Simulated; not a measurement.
Output of an unnamed-code run (abridged):

```
WARN dft: RAYON_NUM_THREADS=1 ignored (pool sized by the plan → 1); use --threads N
basis.fft_grid_basis auto: the FFT boxes are laid along the combinations [[1, 0, -1], [0, 1, -1], [0, 0, 1]] of the cell's own vectors, 4.137, 4.137 and 9.185 …
Pseudopotentials: kind: paw
Pseudopotential: Sr, paw, valence charge 10
Pseudopotential: B, paw, valence charge 3
Pseudopotential: Br, paw, valence charge 7
Pseudopotential: N, paw, valence charge 5
Crystal: 6 atoms, lattice volume = 131.441 Å³
Basis set: ecut = 420 eV, 2531 PW (Γ), FFT grids on a1−a3, a2−a3, a3, exchange–correlation on 60×60×128 points (8 copies of the dense FFT grid, shifted against one another)
Bands: 26, of which v1, the nominal top of the filled ones, is band 20 counted from 1 (19 counted from 0)
Symmetry: 6 space group operations
Space group: R3m (ITA 160), of the structure as read, at distance tolerance 5.1e-5 Å
k-points: 44 of 343 (time reversal used)
PAW frozen core: Sr, regenerated for the run's functional, and the local potential with it
PAW frozen core: B, regenerated for the run's functional, and the local potential with it
PAW frozen core: Br, regenerated for the run's functional, and the local potential with it
PAW frozen core: N, regenerated for the run's functional, and the local potential with it
Initial density: superposition of atomic densities (neutral atoms: chi_scale 0, normalization atom), corrected by the library's trained network
Initial wavefunctions: pseudopotential atomic-orbital guess
Eigensolver: davidson
Functional: x = pbesol(κ = 0.804, μ = 0.12345679012345678), c = pbesol(β = 0.046)
SCF iter   1: F=—  HF=-10639.108029 eV  |F-HF|=—  |Δ(HF+E_count)|=         —  Δρ=7.12e-3  dr2=7.99e-2  ethr=1.77e-3  ⟨swp⟩=6.0  Hψ=5827  notcnv=0  defer=157
all-band conjugate gradients solve this SCF's bands
preconditioner: auto → Resta (q_TF=auto, 2.238 Å⁻¹)
SCF iter   2: F=—  HF=-10639.091839 eV  |F-HF|=—  |Δ(HF+E_count)|=   1.62e-2  Δρ=2.06e-3  dr2=4.80e-3  ethr=2.00e-4  ⟨swp⟩=2.9  Hψ=2115  notcnv=0  defer=175
SCF iter   3: F=—  HF=-10639.091408 eV  |F-HF|=—  |Δ(HF+E_count)|=   4.31e-4  Δρ=7.41e-4  dr2=8.16e-4  ethr=1.20e-5  ⟨swp⟩=2.6  Hψ=1676  notcnv=0  defer=176
SCF iter   4: F=—  HF=-10639.091613 eV  |F-HF|=—  |Δ(HF+E_count)|=   2.04e-4  Δρ=2.12e-4  dr2=7.79e-5  ethr=2.04e-6  ⟨swp⟩=3.0  Hψ=1958  notcnv=0  defer=176
SCF iter   5: F=—  HF=-10639.091636 eV  |F-HF|=—  |Δ(HF+E_count)|=   2.39e-5  Δρ=5.19e-5  dr2=4.46e-6  ethr=1.95e-7  ⟨swp⟩=2.0  Hψ=1470  notcnv=0  defer=172
SCF iter   6: F=—  HF=-10639.091641 eV  |F-HF|=—  |Δ(HF+E_count)|=   4.19e-6  Δρ=4.47e-5  dr2=3.42e-6  ethr=1.11e-8  ⟨swp⟩=2.0  Hψ=1601  notcnv=0  defer=175
SCF iter   7: F=—  HF=-10639.091640 eV  |F-HF|=—  |Δ(HF+E_count)|=   4.69e-7  Δρ=1.06e-5  dr2=1.40e-7  ethr=8.55e-9  ⟨swp⟩=2.0  Hψ=1559  notcnv=0  defer=175
SCF iter   8: F=-10639.091640 eV  HF=-10639.091640 eV  |F-HF|=8.78e-9  |Δ(HF+E_count)|=   7.91e-8  Δρ=2.22e-6  dr2=7.41e-9  ethr=2.50e-10  ⟨swp⟩=16.5  Hψ=8753  notcnv=0
SCF 1 converged in 8 iterations: F = -10639.091640 eV  dr2 = 7.41e-9
SCF converged after 8 iterations
Free energy (F): -10639.091640 eV
Harris-Foulkes:  -10639.091640 eV  (|F-HF|=8.78e-9)
Internal energy: -10639.091640 eV  (E = F + TS)
E sigma→0 (E₀):  -10639.091640 eV
Fermi energy:    5.165055 eV
--- Per-component energies (eV) ---
  E_band       = -237.667482
  E_kinetic    = 932.472635
  E_local      = -2204.628463  (includes V_loc(G=0)·N_el)
  E_nonlocal   = 582.114678
  E_hartree    = 602.630270
  E_xc         = -755.942547
  E_vxc        = -616.863335  (∫ρ·V_xc dr)
  E_paw        = -7812.335777  (= ΣΔE_a)
  E_vpaw       = -136.024240  (= ΣTr[D̂ρ^β])
  E_aug_tail   = 0.000182  (compensation charges beyond the density's cutoff)
  E_ewald      = -1983.834492
  E_core_change = 0.431874  (= ΣΔE_core)
  E_smearing   = -0.000000  (= −TS)
  E_closure    = -0.000000  (closes the sum)
  Σ components = -10639.091640   (vs F -10639.091640, Δ=0.00e0)
--- Forces (eV/Å), atoms counted from 1 ---
  atom   1  Sr    -0.00000000    -0.00000001    -0.30673386
  atom   2  Sr     0.00000000     0.00000000     0.14092812
  atom   3  B     -0.00000000     0.00000000     0.07641946
  atom   4  Br    -0.00000000     0.00000000     0.04070462
  atom   5  N     -0.00000000    -0.00000001    -0.32863409
  atom   6  N      0.00000000     0.00000001     0.37731963
  max |Σ_I F_I| component: 3.87e-6 eV/Å
--- Stress (GPa, compression-positive) ---
       -2.129307       0.000000      -0.000000
        0.000000      -2.129307       0.000000
       -0.000000       0.000000      -0.682378
  P = ⅓ Tr σ = -1.6470 GPa (-16.470 kbar)
  The stress holds the Pulay correction. Without it, at fixed plane waves, as pw.x and ABINIT print it: P = -1.8116 GPa
--- Band table (eV; the first three rows and the last of 44) ---
  k-point 0: bands = ["-28.3139", "-28.2888", "-10.9414", "-10.6049", "-10.2516", "-10.2516", "-10.2282", "-10.2282", "-9.6272", "-8.0779", "-7.6125", "1.2595", "1.5053", "2.5848", "2.5848", "3.0106", "3.1900", "3.1900", "4.7240", "4.7240", [...]
  k-point 1: bands = ["-28.3102", "-28.2850", "-10.8820", "-10.6018", "-10.4275", "-10.3369", "-10.2654", "-10.2424", "-9.5334", "-8.0326", "-7.5418", "1.3397", "1.5628", "2.4237", "2.5733", "2.8421", "2.9533", "3.1411", "4.7637", "4.8114", [...]
  k-point 2: bands = ["-28.3017", "-28.2764", "-10.7720", "-10.7110", "-10.6165", "-10.4724", "-10.2963", "-10.2740", "-9.4853", "-7.9200", "-7.4102", "1.4557", "1.5575", "2.0565", "2.5065", "2.5933", "2.8540", "3.0806", "4.7549", "5.0067", [...]
  k-point 43: bands = ["-28.3102", "-28.2850", "-10.8316", "-10.6869", "-10.4044", "-10.3372", "-10.2657", "-10.2421", "-9.5124", "-8.0553", "-7.5277", "1.0923", "2.1160", "2.2269", "2.6456", "2.6990", "2.9922", "3.0211", "4.7081", "4.8879", [...]
```

The structure:

```
CELL_PARAMETERS angstrom
      2.06838     1.19418     8.86914
     -2.06838     1.19418     8.86914
      0.00000    -2.38835     8.86914
ATOMIC_POSITIONS crystal
  Sr 0.24972 0.24972 0.24972
  Sr 0.75216 0.75216 0.75216
  B  0.50000 0.50000 0.50000
  Br 0.00000 0.00000 0.00000
  N  0.44942 0.44942 0.44942
  N  0.55058 0.55058 0.55058
```

Question: What input produced this log?

Answer: Other spellings and defaults could give the same log, and not every line can be read from it. The input that was run (DFT, PBEsol, plane waves, default PAW files made with PBE):

Input for the unnamed code:
```yaml
crystal:
  lattice:
    - [2.068376, 1.194178, 8.869136]
    - [-2.068376, 1.194178, 8.869136]
    - [0.000000, -2.388355, 8.869136]
  atoms:
    - { symbol: Sr, position: [0.249718, 0.249718, 0.249718] }
    - { symbol: Sr, position: [0.752161, 0.752161, 0.752161] }
    - { symbol: B, position: [0.500000, 0.500000, 0.500000] }
    - { symbol: Br, position: [0.000000, 0.000000, 0.000000] }
    - { symbol: N, position: [0.449422, 0.449422, 0.449422] }
    - { symbol: N, position: [0.550578, 0.550578, 0.550578] }
basis:
  ecutwfc: 420.0
kpoints:
  mp_grid:
    grid: [7, 7, 7]
hamiltonian:
  xc: pbesol
  pseudopotentials:
    kind: paw
scf:
  occupations:
    method: fixed
output:
  forces: true
  eigenvalues: true
  stress: true
```

The starting cell comes from a database of computed structures (which also holds hypothetical and non-ambient phases and stackings), without a prior relaxation at this level. Its lattice was rescaled by up to half a per cent. One atom was moved a little off its site on purpose. The unnamed code's pressure includes its estimate of the finite-basis (Pulay) stress.

The unnamed code is an electronic-structure program.
